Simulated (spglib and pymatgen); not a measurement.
Space group Amm2 (No. 38); a = 15.7750 Å, b = 10.2815 Å, c = 5.9358 Å, α = 90.00°, β = 90.00°, γ = 90.00°

```csv
atom,site,symmetry,x,y,z
K,4e,m..,0.5000,0.1666,0.1666
K,4d,m..,0.0000,0.1668,0.4999
Nb,8f,1,0.2508,0.1676,0.4991
Nb,4c,.m.,0.2510,0.0000,0.0019
S,4c,.m.,0.1533,0.0000,0.3330
S,8f,1,0.1532,0.3348,0.3336
S,4c,.m.,0.3482,0.0000,0.3367
S,8f,1,0.3482,0.3348,0.3317
```

### Question
List all atoms of the conventional cell.

### Answer
44 atoms, in fractional coordinates:

```json
[
 {"atom": "K", "x": "0.5000", "y": "0.1667", "z": "0.1667"},
 {"atom": "K", "x": "0.5000", "y": "0.3333", "z": "0.6667"},
 {"atom": "K", "x": "0.5000", "y": "0.6667", "z": "0.6667"},
 {"atom": "K", "x": "0.5000", "y": "0.8333", "z": "0.1667"},
 {"atom": "K", "x": "0.0000", "y": "0.1668", "z": "0.5000"},
 {"atom": "K", "x": "0.0000", "y": "0.3332", "z": "0.0000"},
 {"atom": "K", "x": "0.0000", "y": "0.6668", "z": "0.0000"},
 {"atom": "K", "x": "0.0000", "y": "0.8332", "z": "0.5000"},
 {"atom": "Nb", "x": "0.2508", "y": "0.1676", "z": "0.4991"},
 {"atom": "Nb", "x": "0.2508", "y": "0.3324", "z": "0.9991"},
 {"atom": "Nb", "x": "0.2508", "y": "0.6676", "z": "0.9991"},
 {"atom": "Nb", "x": "0.2508", "y": "0.8324", "z": "0.4991"},
 {"atom": "Nb", "x": "0.7492", "y": "0.1676", "z": "0.4991"},
 {"atom": "Nb", "x": "0.7492", "y": "0.3324", "z": "0.9991"},
 {"atom": "Nb", "x": "0.7492", "y": "0.6676", "z": "0.9991"},
 {"atom": "Nb", "x": "0.7492", "y": "0.8324", "z": "0.4991"},
 {"atom": "Nb", "x": "0.2510", "y": "0.0000", "z": "0.0019"},
 {"atom": "Nb", "x": "0.2510", "y": "0.5000", "z": "0.5019"},
 {"atom": "Nb", "x": "0.7490", "y": "0.0000", "z": "0.0019"},
 {"atom": "Nb", "x": "0.7490", "y": "0.5000", "z": "0.5019"},
 {"atom": "S", "x": "0.1533", "y": "0.0000", "z": "0.3330"},
 {"atom": "S", "x": "0.1533", "y": "0.5000", "z": "0.8330"},
 {"atom": "S", "x": "0.8467", "y": "0.0000", "z": "0.3330"},
 {"atom": "S", "x": "0.8467", "y": "0.5000", "z": "0.8330"},
 {"atom": "S", "x": "0.1532", "y": "0.1652", "z": "0.8336"},
 {"atom": "S", "x": "0.1532", "y": "0.3348", "z": "0.3336"},
 {"atom": "S", "x": "0.1532", "y": "0.6652", "z": "0.3336"},
 {"atom": "S", "x": "0.1532", "y": "0.8348", "z": "0.8336"},
 {"atom": "S", "x": "0.8468", "y": "0.1652", "z": "0.8336"},
 {"atom": "S", "x": "0.8468", "y": "0.3348", "z": "0.3336"},
 {"atom": "S", "x": "0.8468", "y": "0.6652", "z": "0.3336"},
 {"atom": "S", "x": "0.8468", "y": "0.8348", "z": "0.8336"},
 {"atom": "S", "x": "0.3482", "y": "0.0000", "z": "0.3367"},
 {"atom": "S", "x": "0.3482", "y": "0.5000", "z": "0.8367"},
 {"atom": "S", "x": "0.6518", "y": "0.0000", "z": "0.3367"},
 {"atom": "S", "x": "0.6518", "y": "0.5000", "z": "0.8367"},
 {"atom": "S", "x": "0.3482", "y": "0.1652", "z": "0.8317"},
 {"atom": "S", "x": "0.3482", "y": "0.3348", "z": "0.3317"},
 {"atom": "S", "x": "0.3482", "y": "0.6652", "z": "0.3317"},
 {"atom": "S", "x": "0.3482", "y": "0.8348", "z": "0.8317"},
 {"atom": "S", "x": "0.6518", "y": "0.1652", "z": "0.8317"},
 {"atom": "S", "x": "0.6518", "y": "0.3348", "z": "0.3317"},
 {"atom": "S", "x": "0.6518", "y": "0.6652", "z": "0.3317"},
 {"atom": "S", "x": "0.6518", "y": "0.8348", "z": "0.8317"}
]
```

The structure is the DFT-relaxed one (GGA, GGA+U or r2SCAN) of Materials Project entry mp-1224044. Worked out with spglib and pymatgen to 0.01 Å.
